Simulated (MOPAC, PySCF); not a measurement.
Ligands exchanged one at a time, In F-NH2. Gas-phase values, no solvent. One relaxed conformer stands for each flexible species; it need not be the lowest. Strings in code marks are SMILES.

Quantity: redistribution energy (mixed species minus the weighted end members), in kJ/mol. Semi-empirical values (MOPAC) are differences of heats of formation.

Level 1: r2SCAN-D4/def2-TZVP (PySCF)
Level 2: B3LYP/6-311+G** (LANL2DZ on In) // r2SCAN-D4/def2-TZVP (PySCF)
Level 3: B3LYP/LANL2DZ // r2SCAN-D4/def2-TZVP (PySCF)
Level 4: AM1 // r2SCAN-D4/def2-TZVP (MOPAC)

```json
[
 {"species": "1 of 3 F replaced by NH2: `[NH2][In]([F])[F]`", "level 1": "-21.37", "level 2": "-21.20", "level 3": "-19.38", "level 4": "-13.10"},
 {"species": "2 of 3 F replaced by NH2: `[In]([NH2])([F])[NH2]`", "level 1": "-21.97", "level 2": "-16.86", "level 3": "-16.02", "level 4": "-9.44"}
]
```
